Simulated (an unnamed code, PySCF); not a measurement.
Molecule: C₂H₂Cl₂ (charge 0, singlet). SMILES: C=C(Cl)Cl
Structure (B3LYP-D3(BJ)/def2-TZVP (unnamed code) minimum search):
```
C
C 1 1.3223
H 2 1.0798 1 120.43
H 2 1.0798 3 119.14 1 -180.00
Cl 1 1.7316 2 122.87 3 0.00
Cl 1 1.7316 2 122.87 3 -180.00
```

Wanted: atomisation energy, in kcal/mol. Set-up: atomisation electronic, to ground-state atoms; no spin-orbit coupling; non-relativistic; LANL2DZ with its own core potentials from Na on; open shells spin-unrestricted; 6-311+G** with 5d, 6d on Na to Ar in the unnamed code; six Cartesian d functions in 6-31G* and its kin unless marked 5d; valence correlation only; no dispersion term unless named. First-principles rows: single points at B3LYP-D3(BJ) geometries (unnamed code). The Hartree-Fock reference of C=C(Cl)Cl is unstable towards a lower, spin-broken solution.

```
level                           program  atomisation energy (kcal/mol)
-----------------------  --------------  -----------------------------
HF/STO-3G                       unnamed                          412.4
HF/3-21G                        unnamed                          316.2
HF/LANL2DZ                      unnamed                          309.2
BLYP/6-31G*                     unnamed                          509.8
BP86/6-31G* (5d)                  PySCF                          534.6
B3LYP/6-31G                     unnamed                          476.8
B3LYP/6-31G*                    unnamed                          507.9
B3LYP/6-31+G*                   unnamed                          502.6
B3LYP/6-31G**                   unnamed                          510.0
B3LYP/def2-SVP                  unnamed                          513.8
B3LYP/cc-pVDZ                   unnamed                          501.8
B3LYP/6-311+G**                 unnamed                          504.7
MP2/3-21G                       unnamed                          421.0
B3LYP-D3(BJ)/def2-TZVPD  unnamed + dftd3                          517.8
wB97M-V/def2-TZVPD              unnamed                          522.0
```

No value to compare with is used here. The 13 habitual levels span 309.2 (HF/LANL2DZ) to 534.6 kcal/mol (BP86/6-31G* (5d)); B3LYP-D3(BJ)/def2-TZVPD gives 517.8.

The levels are drawn from those run, B3LYP/6-31G* more often than the rest, none by its result; left out are runs that failed, that the program found above a lower state of the same kind, or whose <S^2> lies over 0.5 above the pure value.
